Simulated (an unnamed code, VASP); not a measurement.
**Cross-check of Cu2Ni2C (Cu(111) / 1 layers graphene / Ni(111)) between VASP and the unnamed code**

Aim: how closely do two programs agree when they are given the same cell, functional and k mesh? Of the first pair: The structure shown is the start of the unnamed-code relaxation below; VASP solves that cell, so the two are compared at the walk's first step.

Calculated with the unnamed code; plane waves, with VASP 6.6.1 beside it; PBE with D3(BJ).

### Step 1. Set-up

The cell holds 10 atoms: 4 Cu, 2 C and 4 Ni. Cell: a = 2.556 Å, b = 2.556 Å, c = 32.362 Å, α = 90.0°, β = 90.0°, γ = 120.0°. Vacuum lies along c.

### Step 2. The unnamed code: relaxation, PBE with D3(BJ)

The unnamed code runs on its default PAW (the set named soft_2) files.

The two programs are compared at the cell with which this relaxation starts, whose forces are those of its first step.

File input.yaml:

```yaml
crystal:
  lattice:
    - [2.5561627297, 0.0, 0.0]
    - [-1.2780813649, 2.2137018601, 0.0]
    - [0.0, 0.0, 32.3617396699]
  atoms:
    - { symbol: Cu, position: [0.0, 0.0, 0.1854041242] }
    - { symbol: Cu, position: [0.3333333333, 0.6666666667, 0.2498968909] }
    - { symbol: Cu, position: [0.6666666667, 0.3333333333, 0.3143896577] }
    - { symbol: Cu, position: [0.0, 0.0, 0.3788824245] }
    - { symbol: C, position: [0.0, 0.0, 0.4777646241] }
    - { symbol: C, position: [0.3333333333, 0.6666666667, 0.4777646241] }
    - { symbol: Ni, position: [0.0, 0.0, 0.5426560675], spin: 1.0 }
    - { symbol: Ni, position: [0.3333333333, 0.6666666667, 0.6024019829], spin: 1.0 }
    - { symbol: Ni, position: [0.6666666667, 0.3333333333, 0.6621478983], spin: 1.0 }
    - { symbol: Ni, position: [0.0, 0.0, 0.7218938138], spin: 1.0 }
magnetization:
  spin_polarized: true
kpoints:
  mp_grid: { grid: [11, 11, 1] }
hamiltonian:
  xc: pbe
  dispersion: d3bj
scf:
  occupations: { method: fermi_dirac, width: 0.1 }
relax:
  f_tol: 0.03
  max_steps: 80
  constraints: [{ sites: [0, 1] }]
output:
  write_potential: true
  write_density: true
  volumetric_format: npy
```

Started as:

```bash
dft run input.yaml --threads 4 --pin off --max-ram 15360MiB --backend cpu --events-out ev --progress --plain --runs-dir out
```

Numbers of over 12 decimals in the logs are rounded to 6 here.

What it wrote:

```text
Engine: dft, aarch64-unknown-linux-gnu
Pseudopotentials: kind: paw
Pseudopotential: Cu, paw, valence charge 19, recommended cutoff 420 eV (normal), Cu.paw
Pseudopotential: C, paw, valence charge 4, recommended cutoff 420 eV (normal), C.paw
Pseudopotential: Ni, paw, valence charge 18, recommended cutoff 420 eV (normal), Ni.paw
Functional definition: PBE
  parameter kappa = 0.804
  parameter beta = 0.066725
  exchange = pbe_x(kappa = kappa, mu = beta*pi^2/3)
  correlation = pbe_c(beta = beta)
Crystal: 10 atoms, lattice volume = 183.122 Å³
Basis set: ecut = 420 eV, 3655 PW (Γ), exchange–correlation on 36×36×450 points (8 copies of the dense FFT grid, shifted against one another)
Bands: 96, of which v1, the nominal top of the filled ones, is band 78 counted from 1 (77 counted from 0)
Symmetry: 6 space group operations
Space group: P3m1 (ITA 156), of the structure as read, at distance tolerance 5.7e-5 Å
Magnetic group: BNS 156.49 (UNI 1279), of the structure as read, at distance tolerance 5.7e-5 Å
k-points: 16 of 121 (time reversal used)
Non-local potential: Cu, projectors of the file, l = 0: 3, l = 1: 2, l = 2: 3, l = 3: 1
Non-local potential: C, projectors of the file, l = 0: 2, l = 1: 2, l = 2: 1
Non-local potential: Ni, projectors of the file, l = 0: 3, l = 1: 2, l = 2: 3, l = 3: 1
PAW form: soft (Blöchl's): semilocal exchange-correlation on the pseudo side does not see the compensation charge
PAW one-centre angular grid: Cu, 590 points (default); XC on 64 Gauss nodes
PAW one-centre angular grid: C, 110 points (default); XC on 64 Gauss nodes
PAW one-centre angular grid: Ni, 590 points (default); XC on 64 Gauss nodes
Starting moments: Σ|m| = 4 μB on 4 of 10 sites
Initial wavefunctions: pseudopotential atomic-orbital guess
Functional: x = pbe(κ = 0.804, μ = 0.219515), c = pbe(β = 0.066725)
SCF iter   1: F=—  HF=-50361.983060 eV  |F-HF|=—  |Δ(HF+E_count)|=         —  Δρ=1.32e-1 (↑1.26e-1 ↓1.32e-1)  dr2=8.47e2  dr2_m=5.34e-1  M=2.505 μB ∫|m|=2.738 μB  β_m=0.30  ethr=3.10e-3  ⟨swp⟩=7.4  Hψ=12975  notcnv=0  defer=47
Mixer restart at iter 1: flushing history
preconditioner: auto → LDOS  [metal: Δε(μ)=0.003 eV  Ē_g=7.910 eV  σ=0.100 eV  W_gap=0.01  n_scr=26 (ndim 8)  ℏωp=26.3 eV  f_vac=0.375  D(μ)=19.46/eV (n_scr^D=254)]
spin=Collinear: LDOS preconditioning applied to the charge; magnetization (m = ρ↑ − ρ↓) channel mixes plain (no charge-response kernel on spin).
SCF iter   2: F=—  HF=-50359.487270 eV  |F-HF|=—  |Δ(HF+E_count)|=    2.50e0  Δρ=6.14e-2 (↑4.55e-2 ↓6.14e-2)  dr2=3.10e2  dr2_m=2.36e-1  M=2.492 μB ∫|m|=2.782 μB  β_m=0.32  ethr=3.10e-3  ⟨swp⟩=3.0  Hψ=6904  notcnv=0  defer=151
SCF iter   3: F=—  HF=-50362.607997 eV  |F-HF|=—  |Δ(HF+E_count)|=    3.12e0  Δρ=6.73e-2 (↑6.50e-2 ↓6.73e-2)  dr2=1.67e2  dr2_m=5.92e-2  M=2.505 μB ∫|m|=2.817 μB  β_m=0.28  ethr=3.10e-3  ⟨swp⟩=2.8  Hψ=6261  notcnv=0  defer=178
SCF iter   4: F=—  HF=-50362.630850 eV  |F-HF|=—  |Δ(HF+E_count)|=   2.29e-2  Δρ=1.99e-2 (↑1.65e-2 ↓1.99e-2)  dr2=3.25e1  dr2_m=4.07e-2  M=2.192 μB ∫|m|=2.593 μB  β_m=0.36  ethr=3.10e-3  ⟨swp⟩=2.2  Hψ=5157  notcnv=0  defer=180
SCF iter   5: F=—  HF=-50362.795169 eV  |F-HF|=—  |Δ(HF+E_count)|=   1.64e-1  Δρ=1.14e-2 (↑9.72e-3 ↓1.14e-2)  dr2=3.60e0  dr2_m=2.38e-2  M=2.098 μB ∫|m|=2.488 μB  β_m=0.49  ethr=3.10e-3  ⟨swp⟩=1.9  Hψ=3620  notcnv=0  defer=186
SCF iter   6: F=—  HF=-50362.735781 eV  |F-HF|=—  |Δ(HF+E_count)|=   5.94e-2  Δρ=9.77e-3 (↑6.92e-3 ↓9.77e-3)  dr2=5.14e-1  dr2_m=1.97e-2  M=2.129 μB ∫|m|=2.462 μB  β_m=0.50  ethr=2.31e-3  ⟨swp⟩=2.1  Hψ=3532  notcnv=0  defer=195
SCF iter   7: F=—  HF=-50362.859826 eV  |F-HF|=—  |Δ(HF+E_count)|=         —  Δρ=7.93e-3 (↑6.93e-3 ↓7.93e-3)  dr2=1.85e-1  dr2_m=3.60e-2  M=2.312 μB ∫|m|=2.671 μB  β_m=0.50  ethr=3.29e-4  ⟨swp⟩=2.2  Hψ=4962  notcnv=0  defer=205
SCF iter   8: F=—  HF=-50362.850660 eV  |F-HF|=—  |Δ(HF+E_count)|=   9.17e-3  Δρ=2.57e-3 (↑2.57e-3 ↓2.56e-3)  dr2=1.11e-1  dr2_m=4.03e-3  M=2.320 μB ∫|m|=2.685 μB  β_m=0.48  ethr=1.19e-4  ⟨swp⟩=2.1  Hψ=5207  notcnv=0  defer=202
SCF iter   9: F=—  HF=-50362.850896 eV  |F-HF|=—  |Δ(HF+E_count)|=   2.36e-4  Δρ=2.89e-3 (↑2.89e-3 ↓2.77e-3)  dr2=9.82e-2  dr2_m=1.70e-3  M=2.324 μB ∫|m|=2.695 μB  β_m=0.42  ethr=7.12e-5  ⟨swp⟩=2.1  Hψ=5031  notcnv=0  defer=181
SCF iter  10: F=—  HF=-50362.847371 eV  |F-HF|=—  |Δ(HF+E_count)|=   3.52e-3  Δρ=1.06e-3 (↑1.06e-3 ↓9.56e-4)  dr2=2.14e-2  dr2_m=2.84e-4  M=2.338 μB ∫|m|=2.715 μB  β_m=0.52  ethr=6.30e-5  ⟨swp⟩=1.5  Hψ=3177  notcnv=0  defer=183
SCF iter  11: F=—  HF=-50362.846961 eV  |F-HF|=—  |Δ(HF+E_count)|=   4.10e-4  Δρ=4.09e-4 (↑3.34e-4 ↓4.09e-4)  dr2=1.08e-3  dr2_m=1.25e-4  M=2.351 μB ∫|m|=2.735 μB  β_m=0.51  ethr=1.37e-5  ⟨swp⟩=2.0  Hψ=3675  notcnv=0  defer=183
[...]
SCF converged after 6 iterations
Magnetization: 2.3219 μB (79.1610 up, 76.8390 down)
Absolute magnetization: 2.7089 μB (∫|ρ↑−ρ↓|, with the PAW one-centre terms)
Spin contamination: 0.0918 ħ² per cell (⟨S²⟩ above its minimum at these occupations)
Per-site moments (μB) at R_I (Å): [(0.00148328, 1.054417), (0.000210704, 1.038608), (0.000858102, 1.034911), (0.000192684, 1.034911), (-0.00924413, 0.608776), (0.00964561, 0.608776), (0.437869, 0.866485), (0.597003, 1.012925), (0.706874, 1.011423), (0.727452, 1.011423)]
Free energy (F): -50362.898910 eV
Harris-Foulkes:  -50362.898911 eV  (|F-HF|=7.87e-8)
Internal energy: -50362.614803 eV  (E = F + TS)
E sigma→0 (E₀):  -50362.756857 eV
Entropy (-TS):   -0.284107 eV (-28.411 meV/atom)
Fermi energy:    7.453338 eV
--- Per-component energies (eV) ---
  E_band       = -4054.652063
  E_kinetic    = 2505.349198
  E_local      = -359035.534719  (includes V_loc(G=0)·N_el)
  E_nonlocal   = 4166.711910
  E_hartree    = 176630.396517
  E_xc         = -788.776387
  E_vxc        = -1012.327361  (∫ρ·V_xc dr)
  E_paw        = -13378.545944  (= ΣΔE_a)
  E_vpaw       = -3939.561385  (= ΣTr[D̂ρ^β])
  E_aug_tail   = 0.003141  (compensation charges beyond the density's cutoff)
  E_ewald      = 139541.589269
  E_disp       = -3.807787  (pairwise vdW)
  E_smearing   = -0.284107  (= −TS)
  E_closure    = -0.000000  (closes the sum)
  Σ components = -50362.898910   (vs F -50362.898910, Δ=0.00e0)
--- Forces (eV/Å), atoms counted from 1 ---
  atom   1  Cu     0.00000000     0.00000000     0.17235760
  atom   2  Cu     0.00000000     0.00000000    -0.17657341
  atom   3  Cu    -0.00000000    -0.00000000     0.00096502
  atom   4  Cu    -0.00000000    -0.00000000     0.00242948
  atom   5  C      0.00000000    -0.00000000     0.00013470
  atom   6  C      0.00000000     0.00000000     0.02336277
  atom   7  Ni    -0.00000000    -0.00000000    -0.01355538
  atom   8  Ni     0.00000000    -0.00000000    -0.00233096
  atom   9  Ni    -0.00000000    -0.00000000    -0.00165286
  atom  10  Ni     0.00000000     0.00000000    -0.00518453
  max |Σ_I F_I| component: 4.76e-5 eV/Å
--- Band table (eV; the first three rows and the last of 32) ---
  k-point 0 ↑: bands = [... 74 lower, 6.1918, 6.1918, 6.2525, 6.2525, 6.5635, 6.5811, 6.5811, 6.8387, ... 14 higher]
  k-point 1 ↑: bands = [... 74 lower, 6.0991, 6.1016, 6.2612, 6.3139, 6.3652, 6.5866, 6.7863, 6.8477, ... 14 higher]
  k-point 2 ↑: bands = [... 74 lower, 6.0385, 6.0857, 6.1386, 6.3606, 6.4839, 6.6055, 6.8697, 7.3108, ... 14 higher]
  k-point 15 ↓: bands = [... 74 lower, 7.5011, 7.5835, 8.0044, 9.9841, 10.3193, 10.9624, 11.1987, 11.5032, ... 14 higher]
--- Relaxed structure (8 steps of the walk, 8 accepted, 0 SCFs on fresh bases) ---
  F+E_penalty+E_count = -50362.89891048 eV   max|allowed force component| = 2.336e-2 eV/Å
  atoms:
    - { symbol: Cu, position: [-1.4802973661453342e-17, -1.6653345371558388e-17, 0.185404] }
    - { symbol: Cu, position: [0.333333, 0.666667, 0.249897] }
    - { symbol: Cu, position: [0.666667, 0.333333, 0.312934] }
    - { symbol: Cu, position: [-1.480297366145335e-17, -1.66533453715584e-17, 0.375628] }
    - { symbol: C, position: [-1.4802973661453348e-17, -1.66533453715584e-17, 0.458052] }
    - { symbol: C, position: [0.333333, 0.666667, 0.457819] }
    - { symbol: Ni, position: [-1.4802973661453342e-17, -1.6653345371558406e-17, 0.522961] }
    - { symbol: Ni, position: [0.333333, 0.666667, 0.583879] }
    - { symbol: Ni, position: [0.666667, 0.333333, 0.644525] }
    - { symbol: Ni, position: [-1.480297366145335e-17, -1.6653345371558403e-17, 0.705030] }
```

Wall time 3.1 min (4 threads of Arm Neoverse V1, shared host); peak memory 0.96 GiB.

In the SCF lines HF is the Harris–Foulkes energy and dr2 the Hartree energy of the density residual, in eV; the loop may stop once dr2 is under the threshold and the program's other checks hold. Hψ counts applications of the Hamiltonian.

(Part 1 of 2 ends here.)

[Lines on the potential files, build, host, timing and source positions are cut from VASP's logs without a mark.]

[Logs are printed without paths, hosts, clocks, repeated set-up lines and the standing remarks that a program may print on its own settings, such as how far it seeks lower states.]

[Hosts, paths, dates, database ids (printed as entryN), source tags and the programs' standing remarks are cut or masked in the printed files.]

[VASP runs that did not converge can be left out without a line of their own.]
